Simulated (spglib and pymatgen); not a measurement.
The cell below is in an arbitrary setting: basis, origin, orientation and order of atoms are not standard.

```xyz
10
Lattice="2.9145 4.0920 2.9232 -5.8290 0.0000 0.0000 2.9145 -4.0920 2.9232" Properties=species:S:1:pos:R:3 pbc="T T T"
O     -0.9024    -1.1409     2.6077
O      2.0121    -1.1409     2.6077
O     -0.9024     2.2148     2.6077
O      2.0121     2.2148     2.6077
O      0.5549     0.5369     0.6668
O      3.4693     0.5369     4.5486
Sr    -2.3596     0.5369     1.2077
Sr     0.5549     0.5369     4.0077
Zr     3.4693    -1.5090     4.0693
Zr     0.5549    -1.5090     1.1461
```

Question: Find the space group, the conventional cell and the occupied Wyckoff positions.

Answer: Orthorhombic, point group mmm, Pearson symbol oI20; the primitive cell holds 10 atoms. Sites, in one of the equivalent choices of origin:

Space group Imma (No. 74); a = 5.829 Å, b = 8.184 Å, c = 5.846 Å, α = β = γ = 90.00°

```json
[
 {"atom": "Sr", "site": "4e", "symmetry": "mm2", "x": "0.0000", "y": "0.2500", "z": "0.5105"},
 {"atom": "Zr", "site": "4a", "symmetry": "2/m..", "x": "0.0000", "y": "0.0000", "z": "0.0000"},
 {"atom": "O", "site": "4e", "symmetry": "mm2", "x": "0.0000", "y": "0.2500", "z": "0.0820"},
 {"atom": "O", "site": "8g", "symmetry": ".2.", "x": "0.2500", "y": "0.5450", "z": "0.2500"}
]
```

Structure: Materials Project mp-1080575, relaxed with DFT. (spglib and pymatgen; tolerance 0.01 Å.)
